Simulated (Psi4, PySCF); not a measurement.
C$_{3}$H$_{11}$BN$_{2}$O, singlet, at a GFN2-xTB geometry, atoms displaced at random by about 0.08 Å a coordinate. Base run: TPSS/STO-3G, gradient run with PySCF.

Here is a job for PySCF.
```python
from pyscf import gto, scf, dft

mol = gto.Mole()
mol.atom = '''
    B    -0.07842382    0.37490363   -0.18456191
    N    -0.55635380   -0.47030305   -1.19544185
    C    -1.44139573   -0.02276379   -2.31735811
    H    -0.18744784   -1.49062781   -1.39141815
    H    -2.11637470   -0.90375064   -2.61685896
    H    -0.88504179   -0.04812062   -3.16009632
    H    -2.18999291    0.63093572   -1.88124707
    N     0.69879979   -0.20624307    0.98286292
    C     1.09827416    0.64210488    1.85032428
    C     1.14463296   -1.70664706    1.01387101
    H     0.87501818    0.26116235    3.01113316
    H     2.21337983    0.73108255    2.00772948
    H     0.88381341    1.73485084    1.81024714
    H     2.16814990   -1.74586861    0.88145670
    H     0.99335730   -2.07362313    1.90680193
    H     0.43465673   -2.30832400    0.30649141
    O    -0.71750855    1.50163851    0.21735765
    H    -1.07021982    2.01627813   -1.00374481
'''
mol.basis = 'sto-3g'
mol.verbose = 4
mol.build()

mf = dft.RKS(mol)
mf.xc = 'tpss'
mf.kernel()
g = mf.nuc_grad_method()
grad = g.kernel()
```

Programs used: Psi4, PySCF; a row that names a program was run with it.

The coordinate followed is x of atom 16.

Variants of this job, named by their change:

```json
[
 {"change": "base", "dE/dx (Eh/bohr)": "-0.038994", "net force (Eh/bohr)": "0.000076"},
 {"change": "grids.level = 0; grid_response = off", "dE/dx (Eh/bohr)": "-0.039458", "net force (Eh/bohr)": "0.008108"},
 {"change": "finite difference step (bohr) = 0.2; conv_tol = 1e-11", "dE/dx (Eh/bohr)": "-0.038284", "net force (Eh/bohr)": "-"},
 {"change": "conv_tol = 1e-6", "dE/dx (Eh/bohr)": "-0.039005", "net force (Eh/bohr)": "0.000076"},
 {"change": "finite difference step (bohr) = 0.01; conv_tol = 1e-11", "dE/dx (Eh/bohr)": "-0.038992", "net force (Eh/bohr)": "-"},
 {"change": "grids.level = 0; grid_response = on", "dE/dx (Eh/bohr)": "-0.039728", "net force (Eh/bohr)": "0.000000"},
 {"change": "code = psi4", "dE/dx (Eh/bohr)": "-0.038984", "net force (Eh/bohr)": "0.000216"},
 {"change": "density fitting = on; auxbasis_response = off", "dE/dx (Eh/bohr)": "-0.038953", "net force (Eh/bohr)": "0.004372"},
 {"change": "density fitting = on", "dE/dx (Eh/bohr)": "-0.038987", "net force (Eh/bohr)": "0.000076"},
 {"change": "grid_response = on", "dE/dx (Eh/bohr)": "-0.038993", "net force (Eh/bohr)": "0.000000"},
 {"change": "conv_tol = 1e-4", "dE/dx (Eh/bohr)": "-0.039004", "net force (Eh/bohr)": "0.000076"},
 {"change": "finite difference step (bohr) = 1e-3; conv_tol = 1e-11", "dE/dx (Eh/bohr)": "-0.038993", "net force (Eh/bohr)": "-"}
]
```

The net force is zero for an exact gradient.
